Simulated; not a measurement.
Input (PBE/def2-TZVP):

Input for the program:
```yaml
crystal:
  periodic: [false, false, false]
  atoms:
    - {symbol: Al, position_ang: [0.00000000, 0.00000000, 0.00000000]}
    - {symbol: Cl, position_ang: [0.00000000, 0.00000000, 2.00327036]}
    - {symbol: Cl, position_ang: [-0.00000000, -0.00000000, -2.00327036]}
basis:
  gaussian:
    orbitals: def2-TZVP
hamiltonian:
  xc: {name: PBE}
total_charge: 1
relax: {f_tol: 0.003, max_steps: 100}
```

Output:

```
Functional definition: PBE
integrals: 0.04 GiB planned
771 factors; their error is unknown
mean field: 0.26 GiB planned
mean field evaluation 1: about -31618.9199 eV, gradient 4.7e1 eV
mean field evaluation 2: about -31606.8963 eV, gradient 8.4e1 eV
mean field evaluation 4: about -31624.1247 eV, gradient 3.2e0 eV
mean field evaluation 8: about -31624.1479 eV, gradient 2.0e-2 eV
mean field evaluation 16: about -31624.1419 eV, gradient 1.2e-5 eV
mean field -31624.14187276 eV, -1162.1657782106 hartree, gradient 1.2e-5 eV, S^2 0.000000; 0 other end points of the search recorded, 0 dependent functions left out
the calculation of the forces begins
reference -31624.14190675 eV, -1162.1657794597 hartree; 23, 23 occupied and 88, 88 virtual orbitals, 771 factors
relax step   1: F+E_penalty+E_count = -31624.14187276 eV  Δ(F+E_penalty+E_count) = +0.000e0 eV  max|allowed force component| = 2.010e-1 eV/Å  Δτ_max = 0.0000 Å  (25 SCF iters, accepted)
these checks for a lower state are left out or cut short: starts, cluster_reference, orbital_swaps, neighbouring_geometries, increment
integrals: 0.04 GiB planned
771 factors; their error is unknown
mean field: 0.26 GiB planned
mean field -31624.14363493 eV, -1162.1658429692 hartree, gradient 1.3e-5 eV, S^2 0.000000; 0 other end points of the search recorded, 0 dependent functions left out
the calculation of the forces begins
reference -31624.14366896 eV, -1162.1658442196 hartree; 23, 23 occupied and 88, 88 virtual orbitals, 771 factors
relax step   2: F+E_penalty+E_count = -31624.14363493 eV  Δ(F+E_penalty+E_count) = -1.762e-3 eV  max|allowed force component| = 2.213e-2 eV/Å  Δτ_max = 0.0099 Å  (25 SCF iters, accepted)
these checks for a lower state are left out or cut short: starts, cluster_reference, orbital_swaps, neighbouring_geometries, increment
integrals: 0.04 GiB planned
771 factors; their error is unknown
mean field: 0.26 GiB planned
mean field -31624.14365717 eV, -1162.1658437864 hartree, gradient 3.4e-5 eV, S^2 0.000000; 0 other end points of the search recorded, 0 dependent functions left out
the calculation of the forces begins
reference -31624.14369119 eV, -1162.1658450367 hartree; 23, 23 occupied and 88, 88 virtual orbitals, 771 factors
relax step   3: F+E_penalty+E_count = -31624.14365717 eV  Δ(F+E_penalty+E_count) = -2.224e-5 eV  max|allowed force component| = 1.424e-5 eV/Å  Δτ_max = 0.0010 Å  (18 SCF iters, accepted)
integrals: 0.04 GiB planned
771 factors; their error is unknown
mean field: 0.26 GiB planned
mean field evaluation 32: about -31623.3334 eV, gradient 1.7e1 eV
mean field -31624.14365717 eV, -1162.1658437864 hartree, gradient 3.4e-5 eV, S^2 0.000000; 1 other end points of the search recorded, 0 dependent functions left out
the calculation of the forces begins
reference -31624.14369119 eV, -1162.1658450367 hartree; 23, 23 occupied and 88, 88 virtual orbitals, 771 factors
Total energy: -31624.14369119 eV, -1162.1658450367 hartree
Atom 0 at     0.000000    -0.000000    -0.000000 Å, force     0.000000     0.000000    -0.000000 eV/Å
Atom 1 at    -0.000000     0.000000     2.012208 Å, force    -0.000000    -0.000000    -0.000014 eV/Å
Atom 2 at    -0.000000     0.000000    -2.012208 Å, force     0.000000    -0.000000     0.000014 eV/Å
Dipole moment:    -0.000000    -0.000000    -0.000000 e Å
```

It need not be the lowest isomer of its formula.
